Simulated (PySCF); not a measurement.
Gas-phase reaction: 3 Si₂H₅ + 3 O₂ → 2 (H₂SiO)₃ + 3 H

Computed with PySCF and rigid-rotor harmonic-oscillator thermochemistry at 1 bar. † marks an energy on the PBE0/def2-TZVP geometry and frequencies; other levels use their own. 6-31G* has spherical d functions here. Open shells (unrestricted): Si₂H₅ (multiplicity 2), O₂ (multiplicity 3), H (multiplicity 2); the rest are closed-shell singlets. B3LYP is the form with VWN-RPA correlation. Si₂H₅, (H₂SiO)₃: computed as isolated molecules; such fragments, hydroxides, amides, oligomers or adducts are transient or little studied in the gas. The harmonic model lacks anharmonicity and excited electronic states, which grow with temperature; levels with a mode under 35 cm⁻¹ are left out. Internal rotation in Si₂H₅ is treated as a harmonic vibration of one conformer, which makes the entropy rough. Soft modes under 120 cm⁻¹ make the harmonic entropy rough for (H₂SiO)₃.

```
level               ΔE electronic, kJ  ΔH°(298 K), kJ  ΔS°(298 K), J/K  ΔG°(1200 K), kJ
------------------  -----------------  --------------  ---------------  ---------------
B3LYP/def2-TZVP†                -2216           -2206             -444            -1692
BLYP/def2-TZVP†                 -2090           -2080             -444            -1565
HF/6-31G*                       -2139           -2131             -447            -1612
PBE/def2-SVP                    -1909           -1900             -428            -1407
PBE0/def2-SVP†                  -2007           -1997             -444            -1483
PBE0/def2-TZVP                  -2193           -2183             -444            -1669
r2SCAN/def2-TZVP†               -2228           -2218             -444            -1704
ωB97X-V/def2-TZVP†              -2309           -2299             -444            -1785
```
ΔH° is lowest at ωB97X-V/def2-TZVP† and highest at PBE/def2-SVP. No reference value is set beside these.
